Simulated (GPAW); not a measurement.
# A short convergence ladder for ZrB₂ (P6mm, 3 atoms in the cell)

```xyz
3
Lattice="1.5929 -2.7590 0.0000 1.5929 2.7590 0.0000 0.0000 0.0000 3.5476" Properties=species:S:1:pos:R:3 pbc="T T T"
Zr     0.0000     0.0000     0.0500
B      1.5929     0.9197     1.7738
B      1.5929    -0.9197     1.7738
```

Base method: PBE, GPAW PAW datasets PBE (gpaw-data 1.0.1) (plane waves; GPAW).

Base settings: mode = pw; ecut = 900 eV; xc = PBE; kpts = 4 4 3; mesh shift (steps) = 0 0 0; occupations.name = fermi-dirac; occupations.width = 0.1 eV; nbands = -11; convergence.density = 1e-05 e/electron; convergence.energy = 1e-05 eV/electron.

Core times come from one kind of shared machine, to one figure; runs under 30 s give none.

**The relaxed cell against the cutoff**

On ZrB2 (P6/mmm, 3 atoms in the cell): atoms on their sites.

In this ladder: optimizer = BFGS; fmax = 0.02 eV/Å.

The mesh stays at the base's, so the ladder's end is converged at best in this setting alone.

Only quantities that move along the ladder and can be compared are tabulated.

| ecut | relaxed volume (Å³/atom) | relaxation steps | core time / last (rough) |
|---|---|---|---|
| 450 eV | 10.210 | 2 | – |
| 540 eV | 10.246 | 2 | – |
| 630 eV | 10.253 | 2 | – |
| 765 eV | 10.253 | 2 | 0.4 |
| 900 eV | 10.255 | 2 | 0.4 |
| 1080 eV | 10.258 | 2 | 0.5 |
| 1350 eV | 10.260 | 2 | 0.8 |
| 1800 eV | 10.261 | 2 | 1 |

Coarsest ecut that holds the relaxed volume within 0.01 Å³/atom of the last step, with all finer ones: 630 eV; the step before is off by 0.014 Å³/atom.

At the lowest cutoff the cell relaxes to a volume 0.5 % smaller than at the highest.

On the base run: the starting cell has typed, rounded lattice constants, without a prior relaxation at this level. Its lattice was rescaled by up to half a per cent. One atom was moved a little off its site on purpose. Without a gap this mesh is coarse (it stands for a supercell whose shortest vector is 11 Å).
